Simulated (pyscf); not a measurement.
A first-order saddle from PySCF, ωB97X-D3(BJ)/def2-SVP:

```xyz
13

Ge    -0.2697    -0.6868    -0.7677
C     -0.0759     0.5499     1.0864
Ge    -1.8245     1.4652     1.0155
H     -1.6212    -1.1451    -0.1384
H      0.6370    -1.9086    -0.7594
H     -0.6335     0.0829    -2.0265
H     -0.0627    -0.3034     1.7796
H      0.6219     1.2976     1.5090
H     -2.2235     1.7176    -0.4433
H     -2.8630     0.5694     1.6982
H     -1.7013     2.8007     1.7603
Cl     2.0458     0.6037    -1.0788
H      0.8094     0.5428     0.2246
```

Surface: singlet, charge 0. Lowest wavenumbers (cm⁻¹): 597i, 49, 107, 114, 243.

### Question
Which two sides does it connect, and which bonds change?

### Answer
H₃Ge–CH₂–GeH₃ (SMILES [GeH3][CH2][GeH3]) + HCl (SMILES Cl) <-> Cl–GeH₃ (SMILES [Cl][GeH3]) + H₃C–GeH₃ (SMILES [CH3][GeH3]), a four-centre exchange read from left to right: C–Ge, Cl–H broken and Cl–Ge, C–H formed. At ωB97M-D3(BJ)/def2-TZVP it lies +171.5 kJ/mol from the left side and +259.6 kJ/mol from the right (each side as separated species at their lowest minima found). One saddle was located; it need not be the lowest between these sides. Elements up to Kr have no core potential and no relativistic terms here.
